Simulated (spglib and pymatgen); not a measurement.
## La(Mo3S4)2: one structure

```cif
data_La3Mo18S24
_chemical_formula_sum 'La3 Mo18 S24'
_space_group_name_H-M_alt 'R-3 :H'
_space_group_IT_number 148
_space_group_name_Hall '-R 3'
_cell_length_a 9.19439
_cell_length_b 9.19439
_cell_length_c 11.55180
_cell_angle_alpha 90.000
_cell_angle_beta 90.000
_cell_angle_gamma 120.000
loop_
_atom_site_label
_atom_site_type_symbol
_atom_site_symmetry_multiplicity
_atom_site_Wyckoff_symbol
_atom_site_fract_x
_atom_site_fract_y
_atom_site_fract_z
_atom_site_occupancy
La1 La 3 a 0.00000 0.00000 0.00000 1
Mo1 Mo 18 f 0.01538 0.17372 0.40437 1
S1 S 6 c 0.00000 0.00000 0.24478 1
S2 S 18 f 0.00341 0.37603 0.25055 1
```

Q: Compute the powder pattern for Cu Kα1 radiation (λ = 1.54056 Å).

A: Simulated powder pattern, Cu Kα1, λ = 1.54056 Å (kinematic, ideal powder, no thermal factors, no anomalous dispersion; the 30 strongest lines at most, above 1 %, up to 2θ = 90°):

```csv
2θ (°),I/Imax (%),hkl
13.49,100,(1 0 -1 1)
18.97,58,(0 1 -1 2)
19.29,46,(1 1 -2 0)
23.08,17,(0003)
23.62,20,(0 2 -2 1)
30.25,16,(1 1 -2 3)+(2 -1 -1 3)
30.67,60,(3 -1 -2 1)+(2 1 -3 1)
33.55,52,(3 -2 -1 2)+(1 2 -3 2)
33.74,7.0,(3 0 -3 0)
38.48,9.5,(0 2 -2 4)
40.63,46,(0 1 -1 5)
41.60,64,(4 -3 -1 1)+(1 3 -4 1)
43.39,51,(2 1 -3 4)+(3 -1 -2 4)
43.85,28,(3 1 -4 2)+(4 -1 -3 2)
45.94,84,(4 -2 -2 3)+(2 2 -4 3)
47.17,14,(0006)
50.54,17,(5 -2 -3 1)+(3 2 -5 1)
52.09,13,(1 3 -4 4)+(4 -3 -1 4)
52.50,19,(5 -3 -2 2)+(2 3 -5 2)
52.63,8.6,(1 4 -5 0)+(4 1 -5 0)
59.86,26,(3 2 -5 4)+(5 -2 -3 4)
62.92,17,(4 -2 -2 6)+(2 2 -4 6)
70.96,19,(6 0 -6 0)
71.28,9.2,(4 -3 -1 7)+(1 3 -4 7)
72.55,8.6,(3 -2 -1 8)+(1 2 -3 8)
78.61,13,(1 5 -6 5)+(6 -5 -1 5)
85.68,7.3,(5 -3 -2 8)+(2 3 -5 8)
86.84,13,(2 2 -4 9)+(4 -2 -2 9)
87.29,7.1,(5 3 -8 2)+(0 7 -7 2)
89.65,7.5,(0 6 -6 6)+(6 0 -6 6)
```

The structure is the DFT-relaxed one (GGA, GGA+U or r2SCAN) of Materials Project entry mp-1103974. Worked out with spglib and pymatgen to 0.01 Å.
